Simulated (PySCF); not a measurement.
Gas-phase reaction: SnH₃F + HF ⇌ SnH₄ + F₂

Method: PySCF energies plus ideal-gas RRHO corrections (1 bar). † marks an energy on the PBE0/def2-TZVP geometry and frequencies; other levels use their own. CCSD(T) freezes the core. All species are closed-shell singlets. Sn: scalar-relativistic def2 core potential, no spin-orbit coupling. SnH₃F: computed as isolated molecules; such fragments, hydroxides, amides, oligomers or adducts are transient or little studied in the gas. CCSD(T) isn't extrapolated to the basis-set limit; its ΔH°(298 K) is 544.0 kJ in def2-SVP and 573.7 kJ in def2-TZVPP. The harmonic model lacks anharmonicity and excited electronic states, which grow with temperature; levels with a mode under 35 cm⁻¹ are left out.

ΔH° and ΔS° at 298 K: CCSD(T)/def2-TZVPP† 574 kJ, -8 J/K; HF/def2-TZVP† 618 kJ, -8 J/K; PBE/def2-SVP 501 kJ, -8 J/K.

With the heat capacities included, give log10 K (1 bar) at 500, 1000, 1200, 2000, 2500 K from CCSD(T)/def2-TZVPP†, HF/def2-TZVP†, PBE/def2-SVP.


```json
[
 {"T (K)": "500", "CCSD(T)/def2-TZVPP†": "-60.4", "HF/def2-TZVP†": "-65.0", "PBE/def2-SVP": "-52.8"},
 {"T (K)": "1000", "CCSD(T)/def2-TZVPP†": "-30.5", "HF/def2-TZVP†": "-32.8", "PBE/def2-SVP": "-26.7"},
 {"T (K)": "1200", "CCSD(T)/def2-TZVPP†": "-25.5", "HF/def2-TZVP†": "-27.4", "PBE/def2-SVP": "-22.3"},
 {"T (K)": "2000", "CCSD(T)/def2-TZVPP†": "-15.5", "HF/def2-TZVP†": "-16.7", "PBE/def2-SVP": "-13.6"},
 {"T (K)": "2500", "CCSD(T)/def2-TZVPP†": "-12.5", "HF/def2-TZVP†": "-13.4", "PBE/def2-SVP": "-10.9"}
]
```
